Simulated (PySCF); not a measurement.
Gas-phase reaction: SiBr2 + Si + 6 H → 2 SiH3Br

Computed with PySCF (xtb for GFN2) and rigid-rotor harmonic-oscillator thermochemistry at 1 bar. 'Table' is the NASA 1993 thermochemical table (part measured, part estimated). † marks an energy on the PBE0/def2-TZVP geometry and frequencies; other levels use their own. MP2 freezes the core. Open shells (unrestricted): Si (multiplicity 3), H (multiplicity 2); the rest are closed-shell singlets. GFN2 has no spin-polarisation term. Spin-orbit splitting is ignored; it lowers the true energy and changes the entropy of Si. B3LYP is the form with VWN-RPA correlation. Br: all electrons, no relativistic terms. MP2 isn't extrapolated to the basis-set limit. The table's entry may be an old estimate for SiBr2, SiH3Br (not checked at source).

| level | ΔH°(298 K), kJ |
|---|---|
| table | -1862.2 |
| B3LYP/def2-TZVP† | -1856.6 |
| BLYP/def2-TZVP† | -1805.4 |
| GFN2-xTB | -2306.5 |
| HF/def2-TZVP† | [?] |
| M06-2X/def2-TZVP† | [?] |
| MP2/def2-TZVPP† | -1802.2 |
| PBE/def2-SVP | -1778.6 |
| PBE/def2-TZVP† | -1786.6 |
| PBE0/def2-TZVP | [?] |
| r2SCAN/def2-TZVP† | -1856.7 |
| ωB97M-V/def2-TZVP† | [?] |

Task: Fill in the missing entries.

Result: 
- HF/def2-TZVP†, ΔH°(298 K), kJ: -1506.9
- M06-2X/def2-TZVP†, ΔH°(298 K), kJ: -1845.6
- PBE0/def2-TZVP, ΔH°(298 K), kJ: -1816.8
- ωB97M-V/def2-TZVP†, ΔH°(298 K), kJ: -1860.4
